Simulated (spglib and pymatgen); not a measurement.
Space group Cm (No. 8); a = 8.211 Å, b = 16.230 Å, c = 3.656 Å, α = γ = 90.00°, β = 101.41°

```
atom  site  symmetry       x       y       z
----  ----  --------  ------  ------  ------
Ca      4b         1  0.2779  0.1811  0.6707
Ca      4b         1  0.1502  0.3858  0.3338
La      2a         m  0.0044  0.0000  0.0010
B       4b         1  0.4614  0.3038  0.0889
B       2a         m  0.3899  0.0000  0.7098
O       4b         1  0.4713  0.2288  0.2730
O       4b         1  0.1033  0.1482  0.0962
O       4b         1  0.3081  0.3306  0.8915
O       2a         m  0.3263  0.5000  0.4179
O       4b         1  0.4747  0.0745  0.7571
O       2a         m  0.2168  0.0000  0.6145
```

**Question.** Generate every atomic position in the conventional cell.

**Answer.** 36 atoms, in fractional coordinates:

```
atom       x       y       z
----  ------  ------  ------
Ca    0.2779  0.1811  0.6707
Ca    0.2779  0.8189  0.6707
Ca    0.7779  0.3189  0.6707
Ca    0.7779  0.6811  0.6707
Ca    0.1502  0.3858  0.3338
Ca    0.1502  0.6142  0.3338
Ca    0.6502  0.1142  0.3338
Ca    0.6502  0.8858  0.3338
La    0.0044  0.0000  0.0010
La    0.5044  0.5000  0.0010
B     0.4614  0.3038  0.0889
B     0.4614  0.6962  0.0889
B     0.9614  0.1962  0.0889
B     0.9614  0.8038  0.0889
B     0.3899  0.0000  0.7098
B     0.8899  0.5000  0.7098
O     0.4713  0.2288  0.2730
O     0.4713  0.7712  0.2730
O     0.9713  0.2712  0.2730
O     0.9713  0.7288  0.2730
O     0.1033  0.1482  0.0962
O     0.1033  0.8518  0.0962
O     0.6033  0.3518  0.0962
O     0.6033  0.6482  0.0962
O     0.3081  0.3306  0.8915
O     0.3081  0.6694  0.8915
O     0.8081  0.1694  0.8915
O     0.8081  0.8306  0.8915
O     0.3263  0.5000  0.4179
O     0.8263  0.0000  0.4179
O     0.4747  0.0745  0.7571
O     0.4747  0.9255  0.7571
O     0.9747  0.4255  0.7571
O     0.9747  0.5745  0.7571
O     0.2168  0.0000  0.6145
O     0.7168  0.5000  0.6145
```

Coordinates from mp-6076 of the Materials Project (computed, not measured). Analysis: spglib and pymatgen, 0.01 Å.
